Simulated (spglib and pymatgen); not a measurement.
```yaml
crystal:
  lattice:
    - [0.00000, 8.88284, 3.03611]
    - [5.67263, 0.00000, 3.03611]
    - [5.67263, 8.88284, 0.00000]
  atoms:
    - { symbol: K, position: [0.58469, 0.02323, 0.81671] }
    - { symbol: K, position: [0.02323, 0.58469, 0.57537] }
    - { symbol: K, position: [0.67463, 0.43329, 0.22677] }
    - { symbol: K, position: [0.43329, 0.67463, 0.66531] }
    - { symbol: Cu, position: [0.99972, 0.99972, 0.00028] }
    - { symbol: Cu, position: [0.24972, 0.24972, 0.25028] }
    - { symbol: C, position: [0.00305, 0.58661, 0.25025] }
    - { symbol: C, position: [0.58661, 0.00305, 0.16009] }
    - { symbol: C, position: [0.08991, 0.99975, 0.66339] }
    - { symbol: C, position: [0.99975, 0.08991, 0.24695] }
    - { symbol: O, position: [0.16688, 0.81284, 0.02394] }
    - { symbol: O, position: [0.81284, 0.16688, 0.99634] }
    - { symbol: O, position: [0.25366, 0.22606, 0.43716] }
    - { symbol: O, position: [0.22606, 0.25366, 0.08312] }
    - { symbol: O, position: [0.08868, 0.48972, 0.31050] }
    - { symbol: O, position: [0.48972, 0.08868, 0.11110] }
    - { symbol: O, position: [0.13890, 0.93950, 0.76028] }
    - { symbol: O, position: [0.93950, 0.13890, 0.16132] }
    - { symbol: O, position: [0.77324, 0.47220, 0.40474] }
    - { symbol: O, position: [0.47220, 0.77324, 0.34982] }
    - { symbol: O, position: [0.90018, 0.84526, 0.77780] }
    - { symbol: O, position: [0.84526, 0.90018, 0.47676] }
```

### Question
Give it as an XYZ file.

### Answer

```xyz
22
Lattice="0.0000 8.8828 3.0361 5.6726 0.0000 3.0361 5.6726 8.8828 0.0000" Properties=species:S:1:pos:R:3 pbc="T T T"
K      4.7647    12.4484     1.8457
K      6.5806     5.3173     1.8457
K      3.7443     8.0070     3.3638
K      7.6010     9.7587     3.3638
Cu     5.6726     8.8828     6.0705
Cu     2.8363     4.4414     1.5164
C      4.7472     2.2500     1.7903
C      0.9254     6.6328     1.7903
C      9.4344     6.6914     3.3083
C      1.9109    11.0742     3.3083
O      4.7467     1.6950     2.9745
O      6.5985    16.0707     2.9745
O      3.7622     6.1364     1.4565
O      1.9104     2.7464     1.4565
O      4.5393     3.5459     1.7561
O      1.1333     5.3370     1.7561
O      9.6422     7.9873     3.2741
O      1.7030     9.7784     3.2741
O      4.9746    10.4638     3.7813
O      6.3707     7.3019     3.7813
O      9.2070    14.9052     5.2993
O      7.8109    11.7433     5.2993
```

Structure: Materials Project mp-542332, relaxed with DFT. Worked out with spglib and pymatgen to 0.01 Å.
